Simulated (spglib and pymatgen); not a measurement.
Simulated powder pattern, Co Kα, λ = 1.79026 Å (kinematic, ideal powder, no thermal factors, no anomalous dispersion; the 14 strongest lines at most, above 1 %, up to 2θ = 90°):

```tsv
2θ (°)	I/Imax (%)
12.65	49
14.59	15
25.46	9.9
32.23	100
32.99	50
36.28	11
44.91	7.9
45.07	15
47.35	18
53.93	13
56.97	16
58.43	15
67.43	10
78.63	8.9
```

Which structure gives this pattern?
A. CsTlO2, P6₃/mmc (No. 194), a = b = 3.5572 Å, c = 13.3865 Å, α = β = 90.00°, γ = 120.00°
B. CsHO, P2₁2₁2₁ (No. 19), a = 4.4128 Å, b = 4.4686 Å, c = 13.1894 Å, α = β = γ = 90.00°
C. Cs8Ta6O19, I4/m (No. 87), a = b = 9.9696 Å, c = 14.0141 Å, α = β = γ = 90.00°
D. Cs3SbO4, Pnma (No. 62), a = 12.9282 Å, b = 9.2377 Å, c = 6.8551 Å, α = β = γ = 90.00°

C, Cs8Ta6O19, I4/m (No. 87), a = b = 9.9696 Å, c = 14.0141 Å, α = β = γ = 90.00°

Other candidates: CsTlO2, DFT-relaxed, Materials Project mp-1178388; Cs3SbO4, DFT-relaxed, Materials Project mp-1201472; CsHO, DFT-relaxed, Materials Project mp-642682.

Structure: Materials Project mp-542069, relaxed with DFT. (spglib and pymatgen; tolerance 0.01 Å.)
